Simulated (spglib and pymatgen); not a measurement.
# Sc₇CBr₁₂ structure problem

A powder of Sc$_{7}$CBr$_{12}$ is trigonal.

Simulated powder pattern, Cu Kα1, λ = 1.54056 Å (kinematic, ideal powder, no thermal factors, no anomalous dispersion; the 18 strongest lines at most, above 1 %, up to 2θ = 90°):

| 2θ (°) | I/Imax (%) |
|---|---|
| 12.85 | 4.9 |
| 28.63 | 50 |
| 28.87 | 16 |
| 31.71 | 6.0 |
| 33.24 | 100 |
| 47.57 | 33 |
| 47.88 | 32 |
| 56.47 | 8.0 |
| 56.60 | 16 |
| 56.88 | 8.4 |
| 59.27 | 16 |
| 59.80 | 4.9 |
| 69.80 | 9.6 |
| 76.87 | 7.7 |
| 79.30 | 12 |
| 79.76 | 12 |
| 88.62 | 4.5 |
| 88.85 | 8.7 |

Question: Assign Miller indices and find the cell.

Answer: Centring R, a = b = 13.7723 Å, c = 9.2714 Å, α = β = 90.00°, γ = 120.00°. Lines: 12.85° (1 1 -2 0), 28.63° (4 -3 -1 1)+(1 3 -4 1), 28.87° (0003), 31.71° (1 1 -2 3)+(2 -1 -1 3), 33.24° (3 1 -4 2)+(4 -1 -3 2), 47.57° (2 5 -7 0)+(5 2 -7 0), 47.88° (4 -3 -1 4)+(1 3 -4 4), 56.47° (6 2 -8 1)+(8 -2 -6 1), 56.60° (2 5 -7 3)+(7 -2 -5 3), 56.88° (3 1 -4 5)+(4 -1 -3 5), 59.27° (8 -6 -2 2)+(2 6 -8 2), 59.80° (0006), 69.80° (6 2 -8 4)+(8 -2 -6 4), 76.87° (1 9 -10 1)+(11 -5 -6 1), 79.30° (10 -1 -9 2)+(5 6 -11 2), 79.76° (7 -2 -5 6)+(2 5 -7 6), 88.62° (9 3 -12 0)+(3 9 -12 0), 88.85° (11 -5 -6 4)+(1 9 -10 4). The structure behind the pattern has space group R3, hexagonal axes (No. 146); the lines alone need not fix it.

Coordinates from mp-504921 of the Materials Project (computed, not measured). By spglib and pymatgen, symprec 0.01 Å.
